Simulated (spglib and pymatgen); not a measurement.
## TbSF: a form to analyse

A powder of TbSF is tetragonal.

Simulated powder pattern, Mo Kα, λ = 0.71073 Å (kinematic, ideal powder, no thermal factors, no anomalous dispersion; the 18 strongest lines at most, above 1 %, up to 2θ = 45°):

```csv
2θ (°),I/Imax (%)
11.96,32
12.32,100
15.25,52
16.12,18
19.43,61
21.00,37
21.64,30
24.79,20
24.98,33
26.42,8.2
27.10,8.1
30.34,25
30.79,10
32.14,9.7
33.14,8.4
34.53,11
36.67,17
39.08,10
```

Problem. Assign Miller indices and find the cell.

Solution. Centring P, a = b = 3.786 Å, c = 6.823 Å, α = β = γ = 90.00°. Lines: 11.96° (002), 12.32° (101), 15.25° (110), 16.12° (102), 19.43° (112), 21.00° (103), 21.64° (200), 24.79° (202), 24.98° (211), 26.42° (104), 27.10° (212), 30.34° (213), 30.79° (220), 32.14° (105), 33.14° (222), 34.53° (310), 36.67° (312), 39.08° (215). The structure behind the pattern has space group P4/nmm, origin choice 1 (No. 129); the lines alone need not fix it.

The structure is the DFT-relaxed one (GGA, GGA+U or r2SCAN) of Materials Project entry mp-10930. (spglib and pymatgen; tolerance 0.01 Å.)
